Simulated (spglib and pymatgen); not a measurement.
**RbBr3 in I4/mmm**

```cif
data_Br6Rb2
_chemical_formula_sum 'Rb2 Br6'
_space_group_name_H-M_alt 'I4/mmm'
_space_group_IT_number 139
_space_group_name_Hall '-I 4 2'
_cell_length_a 4.51713
_cell_length_b 4.51713
_cell_length_c 12.87401
_cell_angle_alpha 90.000
_cell_angle_beta 90.000
_cell_angle_gamma 90.000
loop_
_atom_site_label
_atom_site_type_symbol
_atom_site_symmetry_multiplicity
_atom_site_Wyckoff_symbol
_atom_site_fract_x
_atom_site_fract_y
_atom_site_fract_z
_atom_site_occupancy
Rb1 Rb 2 a 0.00000 0.00000 0.00000 1
Br1 Br 4 d 0.00000 0.50000 0.25000 1
Br2 Br 2 b 0.00000 0.00000 0.50000 1
```

Task: What layers does a cut along (110) meet, and what is the surface unit cell?

Result: Surface mesh 6.388 Å × 7.186 Å, angle 116.4°, area 41.12 Å². The stacking repeats (up to a lateral shift) every 3.194 Å. Layers (atoms within 0.1 Å grouped), per mesh:

| layer | height (Å) | atoms | gap to next (Å) |
|---|---|---|---|
| 1 | 0.00 | Br2 | 1.60 |
| 2 | 1.60 | Br Rb | 1.60 |

Structure: Materials Project mp-975411, relaxed with DFT. (spglib and pymatgen; tolerance 0.01 Å.)
